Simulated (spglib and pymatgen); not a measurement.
## K11LiMn4O16: one structure

This cell was written in a non-standard basis with a shifted origin.

```xyz
32
Lattice="7.6227 6.3913 3.4539 0.5940 -2.6324 -10.1785 -6.6591 -0.0365 -8.1571" Properties=species:S:1:pos:R:3 pbc="T T T"
K      1.9634     1.8821    -7.0226
K     -3.5666     0.1682    -8.9743
K     -2.7204     0.5020   -12.4701
K     -4.4776    -1.7539   -15.8782
K      2.3716     1.0855   -10.6384
K      5.1597     3.3443    -9.6384
K      0.3121     1.8364    -3.3023
K     -1.1534    -0.0450    -6.1447
K      0.7939     5.0138    -5.6539
K     -0.1564     3.0412   -12.6342
K     -0.9632     2.7579    -9.0620
Li     4.4205     3.7159    -6.6646
Mn    -0.2266    -0.5968   -10.1598
Mn     3.1809     3.8661    -3.2562
Mn    -2.0874     2.9015    -5.6390
Mn     1.9392     4.8973    -9.0361
O      1.6781     3.5679   -10.0982
O     -1.8855    -0.8971   -14.6157
O     -0.3480     0.7532   -11.2184
O      4.9383     1.8983    -7.0479
O     -0.0781    -0.0096    -8.5483
O      3.1646     2.3392    -2.4647
O      3.1043     4.5083    -7.8300
O      1.5054    -0.1143    -5.2675
O      4.2892     4.8924    -2.4302
O      1.6092     4.5527    -3.1279
O      0.6133     1.1721    -0.3767
O     -0.4475     2.6648    -6.1002
O      7.0961     5.3473    -0.1506
O     -1.6050    -1.6148   -10.3246
O      3.6217     3.6804    -4.9099
O     -3.0831     2.6175    -7.0143
```

Question: What is the symmetry of this crystal? Give space group, standard cell and sites.

Answer: Tetragonal, point group -42m, Pearson symbol tI64; the primitive cell holds 32 atoms. Sites, in one of the equivalent choices of origin:

Space group I-42m (No. 121); a = b = 7.9644 Å, c = 17.7952 Å, α = β = γ = 90.00°

```csv
atom,site,symmetry,x,y,z
K,4e,2.mm,0.0000,0.0000,0.2915
K,4c,222.,0.0000,0.5000,0.0000
K,4d,-4..,0.0000,0.5000,0.2500
K,8i,..m,0.1945,0.1945,0.1222
K,2b,-42m,0.0000,0.0000,0.5000
Li,2a,-42m,0.0000,0.0000,0.0000
Mn,8i,..m,0.2435,0.2435,0.3765
O,8i,..m,0.3019,0.3019,0.2871
O,8i,..m,0.3542,0.3542,0.4432
O,16j,1,0.0316,0.2789,0.3863
```

The structure is the DFT-relaxed one (GGA, GGA+U or r2SCAN) of Materials Project entry mp-560465. Analysis: spglib and pymatgen, 0.01 Å.
